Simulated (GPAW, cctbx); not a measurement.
# How far are the atoms of SrAgPb from free atoms?

Question: by how much does bonding change the X-ray structure factors of SrAgPb, how firmly does DFT give the change, and what does a routine refinement make of it?

The cell comes from substitution in a known structure type and wasn't matched to any measured phase. All numbers below are calculated.

**1. Relax the structure**

The density hangs on the geometry, so cell and atoms are relaxed first, with the symmetry held. The cutoff is set higher than for the density because stress converges slowly with plane waves.

Settings: GPAW 26.7.0, PBE, 570 eV, 4×4×2 k-points (along the axes of the calculation cell), Fermi–Dirac width 0.1 eV, BFGS to 0.03 eV/Å.

```text
cell
1.0
     5.062000000    0.000000000    0.000000000
    -2.531000000    4.383820594    0.000000000
     0.000000000    0.000000000   11.595000000
Pb Ag Sr
3 3 3
Direct
0.333333333 0.666666667 0.991700000
0.666666667 0.333333333 0.348600000
0.666666667 0.333333333 0.647100000
0.333333333 0.666666667 0.302200000
0.333333333 0.666666667 0.694300000
0.666666667 0.333333333 0.991900000
0.000000000 0.000000000 0.171800000
0.000000000 0.000000000 0.497500000
0.000000000 0.000000000 0.832300000
```

```console
$ OMP_NUM_THREADS=1 mpirun -n 4 gpaw python run.py > gpaw.log
```

```text
BFGS:    0      -28.649591        0.387462
BFGS:    1      -28.654772        0.361632
BFGS:    2      -28.704858        0.129577
BFGS:    3      -28.706080        0.127985
...
BFGS:   16      -28.737541        0.052307
BFGS:   17      -28.738198        0.036466
BFGS:   18      -28.738792        0.024489
cell  5.0489 5.0489 11.9990  90.00 90.00 120.00
volume 264.896 A^3, largest force 0.024 eV/A, largest stress 0.11 GPa
```

After 18 steps the volume has changed by +3.0 % and the energy by -0.089 eV; the largest stress left is 0.11 GPa. It took 9.7 min on 4 cores of Arm Neoverse V2 (shared host), peak memory 1.9 GiB.

Relaxed structure: P3m1 (no. 156), a = 5.0489 Å, b = 5.0489 Å, c = 11.9990 Å, α = 90.00°, β = 90.00°, γ = 120.00°.

| atom | mult. | x | y | z |
| --- | --- | --- | --- | --- |
| Pb1 | 1 | 1/3 | 2/3 | 0.9978 |
| Pb2 | 1 | 2/3 | 1/3 | 0.3501 |
| Pb3 | 1 | 2/3 | 1/3 | 0.6444 |
| Ag1 | 1 | 1/3 | 2/3 | 0.3203 |
| Ag2 | 1 | 1/3 | 2/3 | 0.6744 |
| Ag3 | 1 | 2/3 | 1/3 | 0.9988 |
| Sr1 | 1 | 0 | 0 | 0.1666 |
| Sr2 | 1 | 0 | 0 | 0.4972 |
| Sr3 | 1 | 0 | 0 | 0.8279 |

**2. Density and charge transfer**

X-rays see the whole electron density, so the PAW density is rebuilt with its core regions. Subtracting spherical free atoms from the same code cancels the cores and leaves the deformation density Δρ, the part due to bonding.

Settings: PBE, 450 eV, 5×5×2 k-points (along the axes of the calculation cell), Fermi–Dirac width 0.1 eV; primitive cell of 9 atoms.

```console
$ OMP_NUM_THREADS=1 mpirun -n 4 gpaw python run.py > gpaw.log
```

```text
|iter:   1|       0s |  -29.643320 | +0.15 |       |
|iter:   2|       2s |  -29.724162 | -0.99 | -1.37 |
|iter:   3|       4s |  -30.124794 | -0.90 | -1.41 |
...
|iter:  12|      23s |  -28.683570c| -6.11 | -4.25c|
|iter:  13|      25s |  -28.683567c| -6.94 | -4.88c|
|iter:  14|      27s |  -28.683567c| -7.42c| -5.25c|
```

```text
grid (50, 50, 120)  electrons 501.000  moved by bonding 1.781 e
deformation density beyond 0.5 A of the nuclei: max 0.045, min -0.123 e/A^3
atom        x       y       z   Voronoi charge  moment
Pb1    0.3333  0.6667  0.9977     -0.195       0.00
Pb2    0.6667  0.3333  0.3501     -0.138       0.00
Pb3    0.6667  0.3333  0.6444     -0.146       0.00
Ag4    0.3333  0.6667  0.3203     -0.005       0.00
Ag5    0.3333  0.6667  0.6744     -0.004       0.00
Ag6    0.6667  0.3333  0.9988      0.004       0.00
Sr7    0.0000  0.0000  0.1666      0.166       0.00
Sr8    0.0000  0.0000  0.4972      0.148       0.00
Sr9    0.0000  0.0000  0.8279      0.170       0.00
mean inner potential of superposed free atoms 18.412 V
total magnetic moment 0.000 muB
```

Deformation density in a plane through the shortest contact of the Pb atom at the origin, in 0.01 e/Å³ (clipped at ±99); x from -1.6 to 4.5 Å, y from 2.4 down to -2.4 Å:

```text
  .   .  -8   0   2   0  -1  -2  -2  -1   0   1   0  -2   .   .
-10  -7  -6   2   2   1  -1  -1  -1  -1   1   2   2  -3  -2  -3
 -4  -3   2   4   3   2   0   0   0   1   2   3   4   2  -2  -2
  2   3   4   3   2   2   1   1   2   2   2   2   3   4   3   2
  2   3   2  -3  -3  -2   1   3   3   1  -4  -7  -6   1   3   2
  1   2  -3  -1   .  -2  -2   3   3  -4 -10   .  -6  -5   2   2
  1   1  -2   .   .   .  -4   4   3  -7   .   .   .  -7   2   1
  1   2  -3  -1   .  -3  -2   3   3  -4 -10   .  -6  -5   2   2
  2   3   2  -3  -3  -2   1   3   3   1  -4  -7  -6   1   3   2
  2   3   4   3   2   2   1   1   2   2   2   2   3   4   4   2
 -4  -3   2   4   3   2   0   0   0   1   2   3   4   2  -2  -2
-10  -7  -6   2   2   1  -1  -1  -1  -1   1   2   2  -3  -2  -2
  .   .  -8   0   2   0  -1  -2  -2  -1   0   1   0  -2   .   .
```

Atoms in or within 0.15 Å of the plane: Pb (0.0, 0.0), Ag (2.9, 0.0) Å. Dots mark points within about 0.45 Å of a nucleus; large values next to them are atomic features.

Pb gains most (-0.16 e) and Sr loses most (+0.16 e), in averages over each element's sites, as electronegativity suggests. Along the shortest contact from the Pb atom at the map's origin, Pb–Ag at 2.92 Å, Δρ is +0.04 e/Å³ at the midpoint: little piles up between the atoms. Point values carry grid noise of about 0.01 e/Å³. The run needed 14 iterations, 36 s.

**3. From the density to structure factors**

The Fourier components of Δρ, added to those of the free atoms, give the static X-ray structure factors; the Mott–Bethe relation turns them into the Fourier components V of the potential that fast electrons feel.

```text
static structure factors of the conventional cell: F in electrons, V (Mott-Bethe) in volts
   h  k  l      d  |F| table  |F| free   |F| DFT   change   |V| free  |V| DFT  change %
   0  0  1 11.9990    12.342    12.335    12.355    0.020     0.355    0.305    -14.1
   0  0  2  5.9995    23.689    23.649    23.733    0.084     0.525    0.472    -10.0
   1  0  0  4.3725    83.407    83.078    83.076   -0.002     0.722    0.716     -0.8
   1  0  1  4.1082    74.927    74.832    75.083    0.252     1.397    1.324     -5.3
   1  0 -1  4.1082    75.505    75.410    75.659    0.250     1.413    1.340     -5.2
   0  0  3  3.9997   243.343   242.904   243.038    0.134     4.828    4.791     -0.8
   1  0  2  3.5336    23.638    23.637    23.737    0.100     0.306    0.303     -1.2
   1  0 -2  3.5336    25.014    25.012    25.111    0.098     0.330    0.323     -1.9
   0  0  4  2.9998    27.421    27.420    27.512    0.092     0.426    0.412     -3.3
   1  0  3  2.9512   256.992   256.850   256.739   -0.111     6.747    6.765      0.3
   1  0 -3  2.9512   257.399   257.254   257.141   -0.113     6.767    6.785      0.3
   1  1  0  2.5244   414.144   413.787   412.953   -0.834     9.617    9.709      1.0
   1  0  4  2.4736   112.509   112.541   112.506   -0.035     1.881    1.885      0.2
   1  0 -4  2.4736   114.620   114.649   114.610   -0.040     1.928    1.932      0.2
```

The largest X-ray change is -0.83 e on 110, 0.2 % of |F|. For electrons V goes as (Z − F)/g², so a change of F counts against Z − F, which is small at low angle and wherever the atoms' terms cancel: |V| of 001 moves by -14.1 % (0.35 to 0.30 V) against +0.2 % in |F|. The last three rows still change by up to 0.83 e; the table stops while the angles are still low. The tabulated Hartree–Fock atoms differ from the free DFT atoms by up to 0.44 e, so the choice of reference atom matters too.

**4. Which functional?**

The same geometry is run with other functionals, to see whether the bonding signal is larger than the spread between approximations. Free atoms are LDA for LDA and PBE otherwise. Any other changed setting is in the row's label.

| run | ΔF 110 (e) | ΔF 101 (e) | ΔF 1 0 -1 (e) | q(Pb) (e) | moved (e) | time |
| --- | --- | --- | --- | --- | --- | --- |
| PBE | -0.834 | +0.252 | +0.250 | -0.160 | 1.781 | 36 s |
| LDA | -0.824 | +0.236 | +0.234 | -0.154 | 1.753 | 35 s |
| RPBE | -0.795 | +0.258 | +0.256 | -0.170 | 1.833 | 37 s |

At the base's settings ΔF(110) spans -0.834 to -0.795 e, a spread of 5 % of the PBE value; over the three listed reflections the spread is at most 9 %, so sign and size hold across the functionals. Times are from shared hosts.

**5. What a spherical-atom refinement makes of it**

Routine crystallography fits spherical atoms. To see the bias, intensities are simulated from tabulated atoms plus the DFT change ΔF, so that bonding alone can misfit (17398 reflections of the full sphere, merged to the counts below, to 0.4 Å, 1 % proportional noise plus counting noise, assumed isotropic U as listed, Δρ smeared by the mean U) and refined with cctbx over different ranges.

```
                    range  data      R1  GooF  U Pb1 (true 0.0024)  U Pb2 (true 0.0024)  U Pb3 (true 0.0024)  U Ag1 (true 0.003)  largest shift (Å)  Δρ max, min (e/Å³)
                 all data  3430  0.0066  0.92               0.0024               0.0024               0.0024              0.0030             0.0004         1.11, -0.75
 low resolution, d > 0.84   435  0.0050  0.96               0.0024               0.0025               0.0023              0.0030             0.0007         0.23, -0.22
     high order, d < 0.75  2839  0.0071  0.92               0.0024               0.0024               0.0024              0.0030             0.0004         0.78, -0.61
occupancies free, d > 0.7   719  0.0052  0.96               0.0024               0.0024               0.0024              0.0031             0.0008         0.27, -0.31
```

With all data GooF is 0.92, so at this noise the bonding hardly shows; the top residual peak lies 0.37 Å from Sr and 3.27 Å from Ag. No U is off by more than 3 s.u. at low resolution. With Pb1 held at 1 and the scale free, the other occupancies refine to Pb2 1.000(0.002), Pb3 1.000(0.002), Ag1 1.000(0.003) and Ag2 1.000(0.003), within three s.u. of full.

**6. Answer**

Bonding moves 1.78 e in the primitive cell of SrAgPb and changes the structure factors of the conventional cell in the table above by at most 0.83 e (110, 0.2 %), and among reflections above 2 % of the strongest by up to 0.4 % (102). The shortest bond, Pb–Ag, has Δρ = +0.04 e/Å³ at its midpoint. At the base's settings ΔF(110) spans -0.834 to -0.795 e, a spread of 5 % of the PBE value; over the three listed reflections the spread is at most 9 %, so sign and size hold across the functionals. With all data GooF is 0.92, so at this noise the bonding hardly shows. Limits: static density, frozen cores, no spin–orbit coupling.

[Outputs are excerpts: Python notices, other lines and further rows are left out; steps that failed or that the build refused (PBEsol, TPSS) are not shown.]

[Logs are printed without paths, hosts, clocks, repeated set-up lines and the standing remarks that a program may print on its own settings, such as how far it seeks lower states.]
